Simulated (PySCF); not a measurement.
Gas-phase reaction: TiCl2(OH)2 + 2 Cl → TiCl4 + H2 + 2 O

Method: PySCF energies plus ideal-gas RRHO corrections (1 bar). † marks an energy on the PBE0/def2-TZVP geometry and frequencies; other levels use their own. MP2 and CCSD(T) freeze the core. 6-31G* has spherical d functions here. Open shells (unrestricted): Cl (multiplicity 2, electronic degeneracy 6), O (multiplicity 3, electronic degeneracy 9); the rest are closed-shell singlets. Spin-orbit splitting is ignored; it lowers the true energy and changes the entropy of Cl, O. B3LYP is the form with VWN-RPA correlation. TiCl2(OH)2: computed as isolated molecules; such fragments, hydroxides, amides, oligomers or adducts are transient or little studied in the gas. MP2 isn't extrapolated to the basis-set limit; its ΔH°(298 K) is 523.9 kJ in def2-SVP and 528.7 kJ in def2-TZVPP. CCSD(T) isn't extrapolated to the basis-set limit. The harmonic model lacks anharmonicity and excited electronic states, which grow with temperature; levels with a mode under 35 cm⁻¹ are left out. Soft modes under 120 cm⁻¹ make the harmonic entropy rough for TiCl2(OH)2, TiCl4. Warning, large T1 diagnostic: TiCl4, TiCl2(OH)2 (CCSD(T)/def2-SVP†).

```
level              ΔE electronic, kJ  ΔH°(298 K), kJ  ΔS°(298 K), J/K  ΔG°(1400 K), kJ
-----------------  -----------------  --------------  ---------------  ---------------
B3LYP/def2-TZVP†                 545             519               89              393
CCSD(T)/def2-SVP†                515             489               89              363
HF/6-31G*                        306             277               91              146
HF/def2-TZVP†                    285             258               89              132
M06-2X/def2-TZVP†                551             524               89              398
MP2/def2-TZVPP†                  555             529               89              403
PBE/def2-SVP                     590             564               91              436
PBE0/def2-TZVP                   532             505               89              379
```
ΔH° is lowest at HF/def2-TZVP† and highest at PBE/def2-SVP. No reference value is set beside these.
